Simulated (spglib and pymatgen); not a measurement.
## BaGaH$_{5}$ in Pmn2₁

```cif
data_H10Ba2Ga2
_chemical_formula_sum 'Ba2 Ga2 H10'
_space_group_name_H-M_alt 'Pmn21'
_space_group_IT_number 31
_space_group_name_Hall 'P 2ac -2'
_cell_length_a 5.01102
_cell_length_b 8.66553
_cell_length_c 4.58580
_cell_angle_alpha 90.000
_cell_angle_beta 90.000
_cell_angle_gamma 90.000
loop_
_atom_site_label
_atom_site_type_symbol
_atom_site_symmetry_multiplicity
_atom_site_Wyckoff_symbol
_atom_site_fract_x
_atom_site_fract_y
_atom_site_fract_z
_atom_site_occupancy
Ba1 Ba 2 a 0.00000 0.33722 0.75920 1
Ga1 Ga 2 a 0.50000 0.14198 0.16987 1
H1 H 2 a 0.00000 0.84012 0.32466 1
H2 H 4 b 0.24431 0.23574 0.27499 1
H3 H 2 a 0.00000 0.02761 0.78424 1
H4 H 2 a 0.00000 0.51604 0.26351 1
```

Decompose the zone-centre vibrations into irreducible representations and say which are IR or Raman active.

Point group mm2, 14 atoms in the primitive cell, 42 modes. Γ = 13A1 + 8A2 + 8B1 + 13B2. Acoustic: A1 + B1 + B2. IR active: 12A1 + 7B1 + 12B2. Raman active: 12A1 + 8A2 + 7B1 + 12B2. Silent: none. (Labels as in phonopy's character tables, standard setting.)

Structure: Materials Project mp-1540000, relaxed with DFT. Worked out with spglib and pymatgen to 0.01 Å.
